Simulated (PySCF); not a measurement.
PySCF input for 1,1-difluoropropane (C3H6F2), SMILES CCC(F)F, PBE/pcSseg-1. Geometry optimised at B3LYP-D3(BJ)/def2-SVP. Other conformers were not sampled.

```python
import numpy as np
from pyscf import gto, scf, dft
from pyscf.prop.nmr import rks as nmr

mol = gto.M(
    atom='''
    C    -1.70747600   -0.48222059   -0.00000001
    C    -0.81310169    0.75602918    0.00000000
    C     0.66214225    0.41933922    0.00000001
    F     0.98106781   -0.32459243   -1.09832674
    F     0.98106780   -0.32459245    1.09832674
    H    -1.51594223   -1.10047173    0.88950433
    H    -2.77000911   -0.19763183   -0.00000001
    H    -1.51594222   -1.10047171   -0.88950435
    H    -1.00856258    1.38409020   -0.88510313
    H    -1.00856258    1.38409019    0.88510315
    H     1.31041092    1.31417201    0.00000002
    ''',
    basis='pcSseg-1',
    charge=0,
    spin=0,
    max_memory=1600,
    verbose=3,
)
mf = dft.RKS(mol, xc='pbe')
mf.grids.level = 3
mf.conv_tol = 1e-10
mf.max_cycle = 100
mf.kernel()
n = nmr.NMR(mf)
n.verbose = 2
n.max_cycle_cphf = 60
sigma = n.kernel()
print('atom   isotropic/ppm   span/ppm')
for i, s in enumerate(sigma):
    w = np.linalg.eigvalsh((s + s.T) / 2)
    print(f'{mol.atom_symbol(i):2s}{i + 1:3d} {w.mean():14.3f} {w[2] - w[0]:11.3f}')
```

It prints:

```
converged SCF energy = -317.245491304006
atom   isotropic/ppm   span/ppm
C   1        174.843      13.367
C   2        147.353      26.784
C   3         54.318      43.723
F   4        296.457     220.768
F   5        296.457     220.768
H   6         29.939      10.325
H   7         30.399      10.948
H   8         29.939      10.325
H   9         29.560       8.611
H  10         29.560       8.611
H  11         24.963       6.024
```

The run converged.
